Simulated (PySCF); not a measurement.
Gas-phase reaction: 2 NH₃ + C₆H₆ = 2 HCN + C₄H₁₀ (n-butane)

Method: PySCF energies (xtb for GFN2) plus ideal-gas RRHO corrections (1 bar). 'Table' is the NASA 1993 thermochemical table (part measured, part estimated). S°(298 K) at PBE0/def2-TZVP differs from the NASA 1993 table for C₄H₁₀ (n-butane) (-9 J/mol/K); whether the harmonic model or the table's entry is off was not settled. 6-31G* has spherical d functions here. All species are closed-shell singlets. B3LYP is the form with VWN-RPA correlation. The harmonic model lacks anharmonicity and excited electronic states, which grow with temperature; levels with a mode under 35 cm⁻¹ are left out. Internal rotation in C₄H₁₀ (n-butane) is treated as a harmonic vibration of one conformer, which makes the entropy rough.

log10 K (1 bar standard state):

```
T (K)  table  B3LYP/6-31G*  GFN2-xTB  HF/6-31G*
-----  -----  ------------  --------  ---------
1000    -4.6          -2.5      -5.4        0.1
1200    -3.2          -1.6      -4.0        0.6
1600    -1.5          -0.3      -2.3        1.3
2000    -0.4           0.4      -1.2        1.7
2500     0.4           1.1      -0.3        2.0
```
Ten kJ in ΔG° is worth 0.52 decades in K at 1000 K and 0.21 at 2500 K.
